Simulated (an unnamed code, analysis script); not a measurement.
# Integrating the holding field of BaMn2Sb2

Runs at fixed total moment give both an energy and the field that holds the moment. Check by hand that one is the integral of the other for BaMn2Sb2, and predict a withheld energy.

Program: the unnamed code. Level of theory: PBE, PAW set soft_2. Results are calculated unless marked as measured.

In doubt: warnings of the run leave room for a lower electronic state (analysis script), so energies may not be the lowest and differences between runs may mislead.

### Step 1. The structure

Symmetry: I4/mmm, No. 139, tetragonal system. The conventional cell has a = 4.530 Å, b = 4.530 Å, c = 12.944 Å, α = 90.00°, β = 90.00°, γ = 90.00°. Ba has 8 Sb at 3.66 Å and 8 Mn at 3.95 Å nearest. Mn has 4 Sb at 2.70 Å and 4 Mn at 3.20 Å and 4 Ba at 3.95 Å nearest. Nearest to Sb lie 4 Mn at 2.70 Å and 1 Sb at 3.53 Å and 4 Ba at 3.66 Å. Farther neighbours are not listed.

The cell comes from the Materials Project, a database of computed structures, and the real compound, where it exists, may take another one.

The cell of this run holds 5 atoms, 2 of them with a starting moment; values «a cell» refer to the cell of the run in question.

### Step 2. One of the runs

Contents of input.yaml:

```yaml
crystal:
  lattice:
    - [-2.265153, 2.265153, 6.471912]
    - [2.265153, -2.265153, 6.471912]
    - [2.265153, 2.265153, -6.471912]
  atoms:
    - { symbol: Ba, position: [0.0, 0.0, 0.0] }
    - { symbol: Mn, position: [0.75, 0.25, 0.5], spin: 0.549 }
    - { symbol: Mn, position: [0.25, 0.75, 0.5], spin: 0.549 }
    - { symbol: Sb, position: [0.636233, 0.636233, 0.0] }
    - { symbol: Sb, position: [0.363767, 0.363767, 0.0] }
magnetization:
  spin_polarized: true
  initial_magnetization: 1.098
  spin_locking: { lock_magnetization: hard }
kpoints:
  mp_grid: { grid: [12, 12, 12] }
hamiltonian:
  xc: pbe
scf:
  occupations: { method: fermi_dirac, width: 0.05 }
  max_iter: 120
  convergence: { dr2_threshold: 1.0e-08 }
basis:
  ecutwfc: 420.0
```

Run with:

```bash
> dft run input.yaml --threads 1 --pin off --max-ram 2560MiB --backend cpu --events-out ev --progress --plain --runs-dir out
```

Numbers of over 12 decimals in the logs are rounded to 6 here.

The program printed:

```text
[...]
E_nonlocal   = 1273.654106
  E_hartree    = 4111.293014
  E_xc         = -668.754044
  E_vxc        = -614.557864  (∫ρ·V_xc dr)
  E_paw        = -16985.362678  (= ΣΔE_a)
  E_vpaw       = -1638.550910  (= ΣTr[D̂ρ^β])
  E_aug_tail   = -0.000024  (compensation charges beyond the density's cutoff)
  E_ewald      = -6264.558950
  E_smearing   = -0.031548  (= −TS)
  E_closure    = 0.000000  (closes the sum)
  Σ components = -26716.051002   (vs F -26716.051002, Δ=0.00e0)
[key lines of the parts left out:]
SCF converged after 14 iterations
Magnetization: 1.0980 μB (35.5490 up, 34.4510 down)
Free energy (F): -26716.051002 eV
Fermi energy:    10.404799 (↑ 10.301583, ↓ 10.508015) eV
```

Wall time 5.8 min (1 thread of Arm Neoverse V1, shared host); peak memory 1.6 GiB.

### Step 3. The table

The runs differ in the fixed total moment M alone. Energies count from a run without spin. The field is B = (E_F↑ − E_F↓)/2μB.

| M (μB a cell) | E (meV a cell) | B (T) |
| --- | --- | --- |
| 1.098 | -247.09 | -1783 |
| 2.197 | -553.35 | -6675 |
| 3.295 | ? | -4929 |
| 4.394 | -1225.43 | -4944 |
| 5.492 | -1545.04 | -4757 |
| 6.591 | -1804.03 | -3251 |
| 7.689 | -1909.36 | 332 |
| 8.788 | -1748.58 | 4996 |
| 9.886 | -1189.51 | 13314 |

Wanted: E at M = 3.295 μB.

### Step 4. The relation

Moving δN electrons from the down to the up channel costs (E_F↑ − E_F↓) δN and raises M by 2 μB δN, so dE/dM = (E_F↑ − E_F↓)/2μB = B, and one tesla is 0.05788 meV per μB. Between neighbours the trapezoid rule gives ΔE ≈ ½ (B₁ + B₂) ΔM × 0.05788:

| from M | to M | ΔE by the rule (meV) | ΔE of the runs (meV) |
| --- | --- | --- | --- |
| 1.098 | 2.197 | -269.03 | -306.26 |
| 2.197 | 3.295 | -368.75 | ? |
| 3.295 | 4.394 | -314.02 | ? |
| 4.394 | 5.492 | -308.29 | -319.61 |
| 5.492 | 6.591 | -254.73 | -258.99 |
| 6.591 | 7.689 | -92.75 | -105.33 |
| 7.689 | 8.788 | 169.48 | 160.78 |
| 8.788 | 9.886 | 581.85 | 559.07 |

So E(3.295) ≈ -553.35 + ½ × (-6675 + -4929) × 1.098 × 0.05788 = -922.1 meV.

### Step 5. Where the field vanishes

B changes sign from negative to positive between 6.591 and 7.689 μB, a minimum of E. Linear interpolation puts B = 0 at M = 6.591 + 3251 × 1.098 / 3584 = 7.59 μB.

### Step 6. Outcome

| Property | Result |
| --- | --- |
| predicted energy | -922 meV |
| computed energy | -930 meV |
| moment at B = 0, by hand and by a free run | 7.59 and 7.60 μB |

In words: The rule predicts -922.1 meV, and the run gave -929.6 meV; the trapezoid rule takes B as linear between the points. A free run settled at 7.60 μB, against 7.59 μB by hand. From M = 0, with E = 0 and B = 0, the rule would give -57 meV at the first row against -247, so these runs don't join the state without spin smoothly. Only parallel starts were used; spin–orbit coupling and spin fluctuations are left out. Energies are free energies at a smearing of 0.05 eV, and with partly filled levels differences shift, at times strongly, as the smearing goes to zero.

[Logs and program files are shortened in this print: banners, set-up blocks, solver, clock and traceback lines can be left out without a mark of their own.]

[Logs are printed without paths, hosts, clocks, repeated set-up lines and the standing remarks that a program may print on its own settings, such as how far it seeks lower states.]

[Hosts, paths, dates, database ids (printed as entryN), source tags and the programs' standing remarks are cut or masked in the printed files.]
